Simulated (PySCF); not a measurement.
Gas-phase reaction: 2 B₃N₃Cl₃H₃ + 3 H₂BNH₂ → 3 borazine + 3 Cl₂

Energies from PySCF (xtb for GFN2), thermal terms from the rigid-rotor harmonic-oscillator model, ideal gas at 1 bar. † marks an energy on the PBE0/def2-TZVP geometry and frequencies; other levels use their own. CCSD(T) freezes the core. All species are closed-shell singlets. B3LYP is the form with VWN-RPA correlation. H₂BNH₂: computed as isolated molecules; such fragments, hydroxides, amides, oligomers or adducts are transient or little studied in the gas. CCSD(T) isn't extrapolated to the basis-set limit. The harmonic model lacks anharmonicity and excited electronic states, which grow with temperature; levels with a mode under 35 cm⁻¹ are left out. Soft modes under 120 cm⁻¹ make the harmonic entropy rough for B₃N₃Cl₃H₃.

ΔH° and ΔS° at 298 K: B3LYP/def2-TZVP† 711 kJ, 82 J/K; CCSD(T)/def2-SVP† 854 kJ, 82 J/K; GFN2-xTB 404 kJ, 76 J/K.

### Question
With the heat capacities included, give log10 K (1 bar) at 500, 1000, 1200, 1400, 1600 K from B3LYP/def2-TZVP†, CCSD(T)/def2-SVP†, GFN2-xTB.

### Answer
```csv
T (K),B3LYP/def2-TZVP†,CCSD(T)/def2-SVP†,GFN2-xTB
500,-70.1,-85.1,-38.4
1000,-33.4,-40.8,-17.7
1200,-27.3,-33.5,-14.3
1400,-22.9,-28.2,-11.8
1600,-19.6,-24.3,-10.0
```
